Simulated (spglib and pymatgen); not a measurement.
**NdNiGe3 in Cmmm**

Space group Cmmm (No. 65); a = 4.124 Å, b = 21.710 Å, c = 4.171 Å, α = 90.00°, β = 90.00°, γ = 90.00°

```csv
atom,site,symmetry,x,y,z
Nd,4j,m2m,0.5000,0.1683,0.5000
Ni,4i,m2m,0.0000,0.1082,0.0000
Ge,4j,m2m,0.5000,0.4433,0.5000
Ge,4i,m2m,0.0000,0.4433,0.0000
Ge,4i,m2m,0.0000,0.2157,0.0000
```

Question: List all atoms of the conventional cell.

Answer: 20 atoms, in fractional coordinates:

```tsv
atom	x	y	z
Nd	0.0000	0.3317	0.5000
Nd	0.0000	0.6683	0.5000
Nd	0.5000	0.1683	0.5000
Nd	0.5000	0.8317	0.5000
Ni	0.0000	0.1082	0.0000
Ni	0.0000	0.8918	0.0000
Ni	0.5000	0.3918	0.0000
Ni	0.5000	0.6082	0.0000
Ge	0.0000	0.0567	0.5000
Ge	0.0000	0.9433	0.5000
Ge	0.5000	0.4433	0.5000
Ge	0.5000	0.5567	0.5000
Ge	0.0000	0.4433	0.0000
Ge	0.0000	0.5567	0.0000
Ge	0.5000	0.0567	0.0000
Ge	0.5000	0.9433	0.0000
Ge	0.0000	0.2157	0.0000
Ge	0.0000	0.7843	0.0000
Ge	0.5000	0.2843	0.0000
Ge	0.5000	0.7157	0.0000
```

The structure is the DFT-relaxed one (GGA, GGA+U or r2SCAN) of Materials Project entry mp-1079171. Analysis: spglib and pymatgen, 0.01 Å.
